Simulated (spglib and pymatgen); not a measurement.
**Ti2Ni(PO5)2 in P2₁/c**

Space group P2₁/c (No. 14); a = 7.4167 Å, b = 7.4298 Å, c = 7.4382 Å, α = γ = 90.00°, β = 119.76°

| atom | site | symmetry | x | y | z |
|---|---|---|---|---|---|
| Ti | 4e | 1 | 0.2337 | 0.2786 | 0.2045 |
| Ni | 2d | -1 | 0.5000 | 0.0000 | 0.5000 |
| P | 4e | 1 | 0.2558 | 0.8783 | 0.0051 |
| O | 4e | 1 | 0.2681 | 0.1551 | 0.4982 |
| O | 4e | 1 | 0.2851 | 0.0049 | 0.1845 |
| O | 4e | 1 | 0.5559 | 0.2499 | 0.4116 |
| O | 4e | 1 | 0.7613 | 0.0079 | 0.1764 |
| O | 4e | 1 | 0.0590 | 0.7360 | 0.4285 |

**Question.** Expand the sites to the full conventional cell.

**Answer.** 30 atoms, in fractional coordinates:

```
atom       x       y       z
----  ------  ------  ------
Ti    0.2337  0.2214  0.7045
Ti    0.2337  0.2786  0.2045
Ti    0.7663  0.7214  0.7955
Ti    0.7663  0.7786  0.2955
Ni    0.5000  0.0000  0.5000
Ni    0.5000  0.5000  0.0000
P     0.2558  0.6217  0.5051
P     0.2558  0.8783  0.0051
P     0.7442  0.1217  0.9949
P     0.7442  0.3783  0.4949
O     0.2681  0.1551  0.4982
O     0.2681  0.3449  0.9982
O     0.7319  0.6551  0.0018
O     0.7319  0.8449  0.5018
O     0.2851  0.0049  0.1845
O     0.2851  0.4951  0.6845
O     0.7149  0.5049  0.3155
O     0.7149  0.9951  0.8155
O     0.4441  0.7500  0.0884
O     0.4441  0.7500  0.5884
O     0.5559  0.2500  0.4116
O     0.5559  0.2500  0.9116
O     0.2387  0.5079  0.3236
O     0.2387  0.9921  0.8236
O     0.7613  0.0079  0.1764
O     0.7613  0.4921  0.6764
O     0.0590  0.7360  0.4285
O     0.0590  0.7640  0.9285
O     0.9410  0.2360  0.0715
O     0.9410  0.2640  0.5715
```

The structure is the DFT-relaxed one (GGA, GGA+U or r2SCAN) of Materials Project entry mp-18281. (spglib and pymatgen; tolerance 0.01 Å.)
